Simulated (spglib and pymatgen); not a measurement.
Film: CeCr2Si2C, P4/mmm (No. 123), a = b = 3.9856 Å, c = 5.2617 Å, α = β = γ = 90.00°.

Substrate: MgO, Fm-3m (No. 225), a = b = c = 4.1940 Å, α = β = γ = 90.00°; face (001).

Q: Find a small coincidence cell for low-index faces of CeCr2Si2C on MgO (001), and its misfit.

A: Several could match; the one computed here: lattice matching after Zur and McGill, cells up to 250 Å², about 3 % in length and 1 % in angle, strain as put on the film; geometry alone, chemistry at the interface ignored.

```
film face  film meshes  substrate meshes  area (Å²)  side 1 (Å)  side 2 (Å)  angle (°)  strain 1 (%)  strain 2 (%)
---------  -----------  ----------------  ---------  ----------  ----------  ---------  ------------  ------------
(001)                5                 9       79.2        8.90        8.90       90.0          -0.2          -0.2
(100)                5                12      105.5        6.63       15.97       85.2          +0.5          +0.3
(110)             none                 –          –           –           –          –             –             –
(101)                5                15      131.9        6.63       19.89       90.0          +0.5          -0.2
```

MgO: The structure is the DFT-relaxed one (GGA, GGA+U or r2SCAN) of Materials Project entry mp-1265.

The structure is the DFT-relaxed one (GGA, GGA+U or r2SCAN) of Materials Project entry mp-6258. Analysis: spglib and pymatgen, 0.01 Å.
